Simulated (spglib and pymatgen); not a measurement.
**Ti2Ag: one structure**

A powder of Ti₂Ag is tetragonal.

Simulated powder pattern, Cu Kα, λ = 1.54184 Å (kinematic, ideal powder, no thermal factors, no anomalous dispersion; the 18 strongest lines at most, above 1 %, up to 2θ = 90°):

```tsv
2θ (°)	I/Imax (%)
14.99	19
30.24	6.3
31.30	18
38.14	100
43.45	34
46.06	14
46.22	5.0
49.43	3.2
53.85	4.8
63.13	10
63.49	3.5
65.17	18
65.30	1.8
71.59	2.0
72.16	3.3
76.21	23
79.96	9.6
81.61	9.3
```

Assign Miller indices and find the cell.

Centring I, a = 2.945 Å, b = 2.945 Å, c = 11.824 Å, α = 90.00°, β = 90.00°, γ = 90.00°. Lines: 14.99° (002), 30.24° (004), 31.30° (101), 38.14° (103), 43.45° (110), 46.06° (006), 46.22° (112), 49.43° (105), 53.85° (114), 63.13° (200), 63.49° (107), 65.17° (116), 65.30° (202), 71.59° (204), 72.16° (211), 76.21° (213), 79.96° (109), 81.61° (206). The structure behind the pattern has space group I4/mmm (No. 139); the lines alone need not fix it.

Structure: Materials Project mp-979115, relaxed with DFT. By spglib and pymatgen, symprec 0.01 Å.
